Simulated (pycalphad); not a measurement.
Source of the numbers: pycalphad with the COST 507 light-alloy database (1999); pressure 1 atm. The data set is of 1999 and partly superseded. Amounts are mole fractions of atoms.

Q: Give the equilibrium state of Al-0.69Zn-1.18Sn (at.%) at 460 K.

A: 
```
T = 460.00 K, P = 101325 Pa, N = 1 mol of atoms
G = -14200 J/mol, H = 4228 J/mol, S = 40.06 J/(mol K)  (SER reference)
chemical potentials (J/mol): Al -13987, Zn -26610, Sn -24616
phase             fraction      x(Al)      x(Zn)      x(Sn)
FCC_A1              0.9881     0.9930     0.0070   1.32e-05
BCT_A5              0.0119     0.0058     0.0010     0.9932
```

Q: Give the equilibrium state of Al-0.69Zn-1.18Sn (at.%) at 500 K.

A: FCC_A1, fraction 0.988, with 0.68 Zn, <0.01 Sn at.%; LIQUID, fraction 0.012, with 1.8 Zn, 96.4 Sn at.%.

FCC_A1 is fcc; BCT_A5 is bct (Sn).
